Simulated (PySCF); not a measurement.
Gas-phase reaction: 4 SiH2Cl + 3 C3H8 + C3H4 (allene) = 4 (CH3)3SiCl

Energies from PySCF, thermal terms from the rigid-rotor harmonic-oscillator model, ideal gas at 1 bar. † marks an energy on the PBE0/def2-TZVP geometry and frequencies; other levels use their own. CCSD(T) freezes the core. 6-31G* has spherical d functions here. Open shells (unrestricted): SiH2Cl (multiplicity 2); the rest are closed-shell singlets. B3LYP is the form with VWN-RPA correlation. SiH2Cl: computed as isolated molecules; such fragments, hydroxides, amides, oligomers or adducts are transient or little studied in the gas. CCSD(T) isn't extrapolated to the basis-set limit. The harmonic model lacks anharmonicity and excited electronic states, which grow with temperature; levels with a mode under 35 cm⁻¹ are left out. Internal rotation in C3H8, (CH3)3SiCl is treated as a harmonic vibration of one conformer, which makes the entropy rough.

ΔH° and ΔS° at 298 K: B3LYP/def2-TZVP† -1220 kJ, -647 J/K; BLYP/def2-TZVP† -1149 kJ, -647 J/K; CCSD(T)/def2-SVP† -1217 kJ, -647 J/K; HF/6-31G* -1084 kJ, -657 J/K; PBE/def2-SVP -1232 kJ, -642 J/K.

Task: With the heat capacities included, give log10 K (1 bar) at 500, 800, 1000, 1200, 2500 K from B3LYP/def2-TZVP†, BLYP/def2-TZVP†, CCSD(T)/def2-SVP†, HF/6-31G*, PBE/def2-SVP.

Result: 
```csv
T (K),B3LYP/def2-TZVP†,BLYP/def2-TZVP†,CCSD(T)/def2-SVP†,HF/6-31G*,PBE/def2-SVP
500,94.1,86.7,93.8,79.3,95.6
800,47.3,42.7,47.1,37.8,48.3
1000,31.9,28.2,31.7,24.2,32.8
1200,21.7,18.7,21.6,15.2,22.5
2500,-3.9,-5.4,-4.0,-7.3,-3.4
```
